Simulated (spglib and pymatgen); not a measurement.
Simulated powder pattern, Cu Kα1, λ = 1.54056 Å (kinematic, ideal powder, no thermal factors, no anomalous dispersion; the 14 strongest lines at most, above 1 %, up to 2θ = 90°):

```json
[
 {"2θ (°)": "14.51", "I/Imax (%)": "44"},
 {"2θ (°)": "16.53", "I/Imax (%)": "61"},
 {"2θ (°)": "23.25", "I/Imax (%)": "54"},
 {"2θ (°)": "24.89", "I/Imax (%)": "55"},
 {"2θ (°)": "25.36", "I/Imax (%)": "21"},
 {"2θ (°)": "28.91", "I/Imax (%)": "79"},
 {"2θ (°)": "31.63", "I/Imax (%)": "100"},
 {"2θ (°)": "33.26", "I/Imax (%)": "31"},
 {"2θ (°)": "33.41", "I/Imax (%)": "45"},
 {"2θ (°)": "45.71", "I/Imax (%)": "35"},
 {"2θ (°)": "46.75", "I/Imax (%)": "26"},
 {"2θ (°)": "46.82", "I/Imax (%)": "31"},
 {"2θ (°)": "50.44", "I/Imax (%)": "24"},
 {"2θ (°)": "50.65", "I/Imax (%)": "39"}
]
```

Task: Pick the candidate that matches the pattern.
A) Sb2S3, Pmn2₁ (No. 31), a = 3.8774 Å, b = 12.2011 Å, c = 11.2143 Å, α = β = γ = 90.00°
B) Zn6Sb5, R-3c, hexagonal axes (No. 167), a = b = 12.1801 Å, c = 12.2371 Å, α = β = 90.00°, γ = 120.00°
C) Sb2Se3, Pnma (No. 62), a = 12.3621 Å, b = 4.0016 Å, c = 11.7136 Å, α = β = γ = 90.00°
D) Cs2Sb, Pnma (No. 62), a = 16.3429 Å, b = 6.4420 Å, c = 11.2824 Å, α = β = γ = 90.00°

Result: A, Sb2S3, Pmn2₁ (No. 31), a = 3.8774 Å, b = 12.2011 Å, c = 11.2143 Å, α = β = γ = 90.00°

Other candidates: Zn6Sb5, DFT-relaxed, Materials Project mp-1191566; Sb2Se3, DFT-relaxed, Materials Project mp-2160; Cs2Sb, DFT-relaxed, Materials Project mp-1191118.

Coordinates from mp-1189633 of the Materials Project (computed, not measured). (spglib and pymatgen; tolerance 0.01 Å.)
